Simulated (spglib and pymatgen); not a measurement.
```xyz
12
Lattice="6.9569 0.0000 0.0000 0.0000 4.2699 0.0000 0.0000 0.0000 7.4108" Properties=species:S:1:pos:R:3 pbc="T T T"
Ho     6.9330     1.0675     5.9170
Ho     0.0239     3.2024     1.4937
Ho     3.5024     3.2024     2.2117
Ho     3.4545     1.0675     5.1991
Si     2.1782     1.0675     0.6474
Si     4.7787     3.2024     6.7633
Si     1.3002     3.2024     4.3528
Si     5.6566     1.0675     3.0580
Pt     4.8711     1.0675     0.6291
Pt     2.0857     3.2024     6.7817
Pt     5.5642     3.2024     4.3345
Pt     1.3927     1.0675     3.0763
```

Problem. Reduce this cell to its standard setting and name the space group.

Solution. Orthorhombic, point group mmm, Pearson symbol oP12; the primitive cell holds 12 atoms. Sites, in one of the equivalent choices of origin:

Space group Pnma (No. 62); a = 6.9569 Å, b = 4.2699 Å, c = 7.4107 Å, α = β = γ = 90.00°

```
atom  site  symmetry       x       y       z
----  ----  --------  ------  ------  ------
Ho      4c       .m.  0.0034  0.7500  0.2016
Si      4c       .m.  0.3131  0.2500  0.0874
Pt      4c       .m.  0.2002  0.2500  0.4151
```

Structure: Materials Project mp-1102935, relaxed with DFT. By spglib and pymatgen, symprec 0.01 Å.
